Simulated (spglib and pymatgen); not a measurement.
Simulated powder pattern, Co Kα, λ = 1.79026 Å (kinematic, ideal powder, no thermal factors, no anomalous dispersion; the 14 strongest lines at most, above 1 %, up to 2θ = 90°):

| 2θ (°) | I/Imax (%) |
|---|---|
| 16.30 | 77 |
| 28.42 | 21 |
| 34.01 | 15 |
| 37.06 | 11 |
| 37.93 | 100 |
| 40.73 | 10 |
| 44.05 | 11 |
| 45.23 | 15 |
| 50.33 | 10 |
| 50.41 | 26 |
| 51.40 | 11 |
| 58.81 | 26 |
| 58.88 | 11 |
| 61.46 | 11 |

Problem. Pick the candidate that matches the pattern.
(A) CsTi2Cl7, P2₁/m (No. 11), a = 6.4913 Å, b = 11.3702 Å, c = 7.3782 Å, α = γ = 90.00°, β = 92.89°
(B) KTiS2, R-3m, hexagonal axes (No. 166), a = b = 3.6626 Å, c = 21.8906 Å, α = β = 90.00°, γ = 120.00°
(C) KTiCl3, P6₃ (No. 173), a = b = 12.6313 Å, c = 5.6335 Å, α = β = 90.00°, γ = 120.00°
(D) KCdCl3, Pnma (No. 62), a = 8.8506 Å, b = 4.0137 Å, c = 14.6107 Å, α = β = γ = 90.00°

Solution. C, KTiCl3, P6₃ (No. 173), a = b = 12.6313 Å, c = 5.6335 Å, α = β = 90.00°, γ = 120.00°

Other candidates: CsTi2Cl7, DFT-relaxed, Materials Project mp-505663; KCdCl3, DFT-relaxed, Materials Project mp-23442; KTiS2, DFT-relaxed, Materials Project mp-1018051.

Structure: Materials Project mp-568270, relaxed with DFT. Analysis: spglib and pymatgen, 0.01 Å.
